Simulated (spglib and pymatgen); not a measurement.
Simulated powder pattern, Cu Kα, λ = 1.54184 Å (kinematic, ideal powder, no thermal factors, no anomalous dispersion; the 14 strongest lines at most, above 1 %, up to 2θ = 90°):

```json
[
 {"2θ (°)": "17.27", "I/Imax (%)": "31"},
 {"2θ (°)": "27.71", "I/Imax (%)": "41"},
 {"2θ (°)": "29.57", "I/Imax (%)": "27"},
 {"2θ (°)": "31.03", "I/Imax (%)": "73"},
 {"2θ (°)": "34.75", "I/Imax (%)": "100"},
 {"2θ (°)": "36.11", "I/Imax (%)": "33"},
 {"2θ (°)": "39.32", "I/Imax (%)": "12"},
 {"2θ (°)": "45.17", "I/Imax (%)": "16"},
 {"2θ (°)": "47.35", "I/Imax (%)": "15"},
 {"2θ (°)": "50.99", "I/Imax (%)": "14"},
 {"2θ (°)": "53.53", "I/Imax (%)": "11"},
 {"2θ (°)": "59.14", "I/Imax (%)": "14"},
 {"2θ (°)": "64.06", "I/Imax (%)": "14"},
 {"2θ (°)": "66.28", "I/Imax (%)": "11"}
]
```

Q: Which structure gives this pattern?
A) CsAu, Pm-3m (No. 221), a = b = c = 4.2828 Å, α = β = γ = 90.00°
B) BaAu, Pnma (No. 62), a = 8.4470 Å, b = 4.9742 Å, c = 6.4688 Å, α = β = γ = 90.00°
C) BaSi2, P-3m1 (No. 164), a = b = 4.0620 Å, c = 5.4091 Å, α = β = 90.00°, γ = 120.00°
D) BaO, P6₃/mmc (No. 194), a = b = 3.8186 Å, c = 6.6542 Å, α = β = 90.00°, γ = 120.00°

A: B, BaAu, Pnma (No. 62), a = 8.4470 Å, b = 4.9742 Å, c = 6.4688 Å, α = β = γ = 90.00°

Other candidates: BaSi2, DFT-relaxed, Materials Project mp-7655; BaO, DFT-relaxed, Materials Project mp-1008500; CsAu, DFT-relaxed, Materials Project mp-2667.

Structure: Materials Project mp-570775, relaxed with DFT. Analysis: spglib and pymatgen, 0.01 Å.
